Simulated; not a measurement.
Species: [Zn(F)(NH2)] (charge 0, multiplicity 1), formula H₂FNZn.

Question: How many basis functions does frozen-core CCSD(T)/def2-TZVPP // r2SCAN-D4/def2-SVP use, how many core orbitals are frozen, and how many electrons are correlated?

Answer: 154 basis functions and 7 frozen orbitals, which leaves 34 correlated electrons. Core time is of the order of minutes.
